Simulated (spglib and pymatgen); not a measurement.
## TmMn₄(CuO₄)₃: one structure

The cell below is in an arbitrary setting: basis, origin, orientation and order of atoms are not standard.

```yaml
crystal:
  lattice:
    - [-11.72613, -0.43772, 3.55540]
    - [4.32425, -4.16982, 2.21669]
    - [-1.44010, 9.72853, -3.55191]
  atoms:
    - { symbol: Cu, position: [0.98295, 0.55603, 0.69149] }
    - { symbol: Cu, position: [0.48295, 0.05603, 0.69149] }
    - { symbol: Cu, position: [0.48295, 0.05603, 0.19149] }
    - { symbol: Mn, position: [0.98295, 0.05603, 0.69149] }
    - { symbol: Mn, position: [0.98295, 0.05603, 0.19149] }
    - { symbol: Mn, position: [0.48295, 0.55603, 0.69149] }
    - { symbol: Mn, position: [0.48295, 0.55603, 0.19149] }
    - { symbol: O, position: [0.28349, 0.11923, 0.62336] }
    - { symbol: O, position: [0.45270, 0.96528, 0.83045] }
    - { symbol: O, position: [0.68241, 0.99283, 0.75962] }
    - { symbol: O, position: [0.51320, 0.14678, 0.55253] }
    - { symbol: O, position: [0.15216, 0.66474, 0.66124] }
    - { symbol: O, position: [0.15216, 0.46258, 0.06016] }
    - { symbol: O, position: [0.68241, 0.31599, 0.42120] }
    - { symbol: O, position: [0.28349, 0.79607, 0.96178] }
    - { symbol: O, position: [0.81374, 0.44732, 0.72174] }
    - { symbol: O, position: [0.81374, 0.64948, 0.32282] }
    - { symbol: O, position: [0.85162, 0.16204, 0.22937] }
    - { symbol: O, position: [0.11428, 0.95002, 0.15361] }
    - { symbol: Tm, position: [0.98295, 0.55603, 0.19149] }
```

Task: Reduce this cell to its standard setting and name the space group.

Result: Cubic, point group m-3, Pearson symbol cI40; the primitive cell holds 20 atoms. Sites, in one of the equivalent choices of origin:

Space group Im-3 (No. 204); a = 7.3937 Å, b = 7.3937 Å, c = 7.3937 Å, α = 90.00°, β = 90.00°, γ = 90.00°

| atom | site | symmetry | x | y | z |
|---|---|---|---|---|---|
| Tm | 2a | m-3. | 0.0000 | 0.0000 | 0.0000 |
| Mn | 8c | .-3. | 0.2500 | 0.2500 | 0.2500 |
| Cu | 6b | mmm.. | 0.0000 | 0.0000 | 0.5000 |
| O | 24g | m.. | 0.0000 | 0.3005 | 0.1692 |

Coordinates from mp-557341 of the Materials Project (computed, not measured). By spglib and pymatgen, symprec 0.01 Å.
